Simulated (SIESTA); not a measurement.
SIESTA 5.4.2, DFT, PBE, numerical atomic orbitals DZP, PseudoDojo PBE standard norm-conserving (rewritten from UPF to PSML): V2CuO6, atoms displaced (from the phase in space group 2, mp-2234110) (O6V2Cu), 9 atoms, spin-polarised from a ferromagnetic start (2 μB on V, 1 μB on Cu). Basis and mesh were picked for this test and aren't claimed converged.

| Quantity | Result |
|---|---|
| cell | 3.65, 4.97, 6.80 Å; 76.7, 85.4, 74° |
| distance to the nearest atom | 1.60 to 1.92 Å |
| task | scf |
| k mesh | 6×4×4 |
| PAO.BasisSize | DZP |
| PAO.EnergyShift | 0.01 Ry |
| MeshCutoff | 300 Ry |
| ElectronicTemperature | 300 K |
| MaxSCFIterations | 200 |
| SCF.DM.Tolerance | 0.0001 |
| Spin | polarized |
| Diag.ParallelOverK | true |
| SolutionMethod | diagon (default) |
| Diag.Algorithm | Divide-and-Conquer (default) |
| SCF.H.Tolerance | 0.001 eV (default) |
| k-points (for each spin) | 60 |
| basis orbitals | 135 |
| electrons | 81 |
| real-space mesh | 40×50×72 |

Settings of this run: SCF.Mixer.Method = linear, SCF.Mixer.Weight = 0.25, SCF.Mixer.History = 6, SCF.Mixer.Restart = 0, SCF.Mix = Hamiltonian, SCF.Mix.First = true, SCF.Mix.Spin = all; 2 ranks.

| iteration | FreeEng (eV) | dDmax | dHmax (eV) |
|---|---|---|---|
| 1 | -11031.230377 | 0.982206 | 2.838254 |
| 2 | -11399.354270 | 1.507748 | 2.781403 |
| 3 | -11493.097423 | 1.505846 | 55.136806 |
| 4 | -11727.853278 | 0.573933 | 46.134923 |
| 5 | -11850.743171 | 0.361424 | 28.975641 |
| 6 | -11840.282382 | 0.314058 | 28.800924 |
| 7 | -11679.078704 | 0.400632 | 69.449261 |
| 8 | -11752.514654 | 0.446274 | 54.580590 |
| 9 | -11826.372726 | 0.363853 | 20.143004 |
| 10 | -11817.052797 | 0.324951 | 26.415830 |
| 11 | -11251.108891 | 0.480648 | 8.013284 |
| 12 | -11402.276471 | 1.340272 | 3.457243 |
| 13 | -11514.727309 | 1.350682 | 55.429214 |
| 14 | -11730.939838 | 0.532730 | 45.396210 |
| … | … | … | … |
| 101 | -11367.148885 | 0.465561 | 0.144811 |
| 102 | -11432.323538 | 1.462518 | 5.505573 |
| 103 | -11465.206850 | 1.444851 | 59.740998 |
| 104 | -11713.757853 | 0.534223 | 48.268542 |
| 105 | -11845.926038 | 0.254496 | 33.723190 |
| 106 | -11839.885683 | 0.275615 | 30.047678 |
| 107 | -11712.648032 | 0.348706 | 59.627879 |
| 108 | -11765.011114 | 0.378465 | 49.600356 |
| … | … | … | … |
| 193 | -11464.761162 | 1.446288 | 59.797079 |
| 194 | -11713.519961 | 0.534300 | 48.297943 |
| 195 | -11845.882065 | 0.254425 | 33.745661 |
| 196 | -11839.870406 | 0.273413 | 30.056832 |
| 197 | -11712.729286 | 0.348604 | 59.594445 |
| 198 | -11765.036653 | 0.378347 | 49.585251 |
| 199 | -11817.141733 | 0.337769 | 24.349359 |
| 200 | -11809.385492 | 0.307177 | 29.239420 |

It was not converged within MaxSCFIterations = 200.

Task: What should be changed so that self-consistency is reached?

Result: This is not unique; one that fits is SCF.Mixer.Method = Pulay (24 SCF iterations) or SCF.Mixer.Method = Broyden (25 SCF iterations), all else kept. Counts are of single runs.
